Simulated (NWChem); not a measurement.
```tsv
	SMILES	formula	geometry optimised at
A	C=C1SCC1=O	C4H4OS	PBE0/def2-SVP
B	Cl[SiH](F)C=C	C2H4ClFSi	PBE0/def2-SVP
C	c1oc(cc1F)F	C4H2F2O	PBE0/def2-SVP
D	BP	BPH4	PBE0/def2-SVP
```

Task: Rank by dipole moment, lowest first, as NWChem gives it at BHandHLYP/6-31G*. Flexible species stand in one conformer each, which need not be the lowest.

Result: C (0.25 D), D (0.87 D), A (1.21 D), B (2.89 D)
